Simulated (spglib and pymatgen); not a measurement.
# Ce(PIr)₂: one structure

This cell was written in a non-standard basis with a shifted origin.

```
Ce(PIr)2
1.0
    0.00000    -4.16599     9.54999
    4.16599     0.00000     9.54999
    0.00000     4.16599     0.00000
Ce Ir P
2 4 4
Cartesian
  0.75459  -0.64331   9.32069
  2.83758  -2.72631  14.24352
  0.75459  -0.64331   5.92682
  2.83758  -0.64331  11.78211
  0.75459   1.43968   2.23212
  2.83758   1.43968   8.08741
  2.83758   1.43968  10.44587
  0.75459   1.43968   7.00711
  0.75459  -0.64331   3.56835
  2.83758   3.52268   7.00711
```

**Question.** Find the space group, the conventional cell and the occupied Wyckoff positions.

**Answer.** Tetragonal, point group 4/mmm, Pearson symbol tP10; the primitive cell holds 10 atoms. Sites, in one of the equivalent choices of origin:

Space group P4/nmm, origin choice 1 (No. 129); a = 4.1660 Å, b = 4.1660 Å, c = 9.5500 Å, α = 90.00°, β = 90.00°, γ = 90.00°

| atom | site | symmetry | x | y | z |
|---|---|---|---|---|---|
| Ce | 2c | 4mm | 0.0000 | 0.5000 | 0.2423 |
| P | 2a | -4m2 | 0.0000 | 0.0000 | 0.0000 |
| P | 2c | 4mm | 0.5000 | 0.0000 | 0.3601 |
| Ir | 2b | -4m2 | 0.5000 | 0.5000 | 0.5000 |
| Ir | 2c | 4mm | 0.5000 | 0.0000 | 0.1131 |

The structure is the DFT-relaxed one (GGA, GGA+U or r2SCAN) of Materials Project entry mp-1079211. Analysis: spglib and pymatgen, 0.01 Å.
